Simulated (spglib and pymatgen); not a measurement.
Lu(Al5Fe)2: a form to analyse

Space group Cmcm (No. 63); a = 8.8256 Å, b = 10.0359 Å, c = 8.8330 Å, α = 90.00°, β = 90.00°, γ = 90.00°

```tsv
atom	site	symmetry	x	y	z
Lu	4c	m2m	0.0000	0.1268	0.7500
Al	8f	m..	0.0000	0.6260	0.0488
Al	8e	2..	0.2273	0.0000	0.0000
Al	8f	m..	0.0000	0.1569	0.0966
Al	8g	..m	0.2749	0.1408	0.2500
Al	8g	..m	0.1515	0.3706	0.2500
Fe	8d	-1	0.2500	0.2500	0.0000
```

Primitive lattice vectors (Å):
```
 4.4128  -5.0179   0.0000
 4.4128   5.0179   0.0000
 0.0000   0.0000   8.8330
```

### Question
Give the reciprocal lattice vectors (with 2π) and the volume of the Brillouin zone.

### Answer
rows in 1/Å:
```
 0.7119  -0.6261   0.0000
 0.7119   0.6261   0.0000
 0.0000   0.0000   0.7113
```

Zone volume 0.6341 Å⁻³.

### Question
Reduce the Γ-centred 4×4×3 Monkhorst–Pack mesh by symmetry and time reversal: how many points are left?

### Answer
14 of 48.

Coordinates from mp-1210893 of the Materials Project (computed, not measured). Worked out with spglib and pymatgen to 0.01 Å.
